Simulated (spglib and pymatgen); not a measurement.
Space group Pnnm (No. 58); a = 5.8386 Å, b = 17.4754 Å, c = 3.4692 Å, α = β = γ = 90.00°

```
atom  site  symmetry       x       y       z
----  ----  --------  ------  ------  ------
Cs      2c     ..2/m  0.0000  0.5000  0.0000
Nb      4g       ..m  0.0002  0.2501  0.0000
S       4g       ..m  0.3343  0.1620  0.0000
S       4g       ..m  0.3368  0.3381  0.0000
```

Q: Decompose the zone-centre vibrations into irreducible representations and say which are IR or Raman active.

A: Point group mmm, 14 atoms in the primitive cell, 42 modes. Γ = 6Ag + 6B1g + 3B2g + 3B3g + 4Au + 4B1u + 8B2u + 8B3u. Acoustic: B1u + B2u + B3u. IR active: 3B1u + 7B2u + 7B3u. Raman active: 6Ag + 6B1g + 3B2g + 3B3g. Silent: 4Au. (Labels as in phonopy's character tables, standard setting.)

Structure: Materials Project mp-1229211, relaxed with DFT. By spglib and pymatgen, symprec 0.01 Å.
